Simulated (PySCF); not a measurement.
Gas-phase reaction: NH2 + 3 N + i-Si4H10 = 4 HSiNH2

Energies from PySCF, thermal terms from the rigid-rotor harmonic-oscillator model, ideal gas at 1 bar. † marks an energy on the PBE0/def2-TZVP geometry and frequencies; other levels use their own. 6-31G* has spherical d functions here. Open shells (unrestricted): NH2 (multiplicity 2), N (multiplicity 4); the rest are closed-shell singlets. B3LYP is the form with VWN-RPA correlation. HSiNH2: computed as isolated molecules; such fragments, hydroxides, amides, oligomers or adducts are transient or little studied in the gas. The harmonic model lacks anharmonicity and excited electronic states, which grow with temperature; levels with a mode under 35 cm⁻¹ are left out. Internal rotation in i-Si4H10, HSiNH2 is treated as a harmonic vibration of one conformer, which makes the entropy rough.

ΔH° and ΔS° at 298 K: B3LYP/6-31G* -1255 kJ, -83 J/K; B3LYP/def2-TZVP† -1334 kJ, -82 J/K; HF/6-31G* -368 kJ, -80 J/K.

### Question
With the heat capacities included, give log10 K (1 bar) at 600, 800, 1000, 1600, 2000 K from B3LYP/6-31G*, B3LYP/def2-TZVP†, HF/6-31G*.

### Answer
| T (K) | B3LYP/6-31G* | B3LYP/def2-TZVP† | HF/6-31G* |
|---|---|---|---|
| 600 | 104.4 | 111.3 | 27.3 |
| 800 | 76.6 | 81.8 | 18.9 |
| 1000 | 59.9 | 64.0 | 13.7 |
| 1600 | 34.4 | 37.0 | 5.6 |
| 2000 | 25.8 | 27.8 | 2.8 |
